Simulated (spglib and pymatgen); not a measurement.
# Tl₂GeSe₃ in P-1

Space group P-1 (No. 2); a = 7.0127 Å, b = 7.0662 Å, c = 8.8339 Å, α = 90.34°, β = 111.23°, γ = 114.18°

```
atom  site  symmetry       x       y       z
----  ----  --------  ------  ------  ------
Tl      2i         1  0.7388  0.3248  0.1052
Tl      2i         1  0.1206  0.9457  0.3304
Ge      2i         1  0.4311  0.5476  0.3145
Se      2i         1  0.2427  0.2814  0.0851
Se      2i         1  0.4889  0.1115  0.7362
Se      2i         1  0.2251  0.4588  0.4922
```

### Question
Decompose the zone-centre vibrations into irreducible representations and say which are IR or Raman active.

### Answer
Point group -1, 12 atoms in the primitive cell, 36 modes. Γ = 18Ag + 18Au. Acoustic: 3Au. IR active: 15Au. Raman active: 18Ag. Silent: none. (Labels as in phonopy's character tables, standard setting.)

Coordinates from mp-14242 of the Materials Project (computed, not measured). (spglib and pymatgen; tolerance 0.01 Å.)
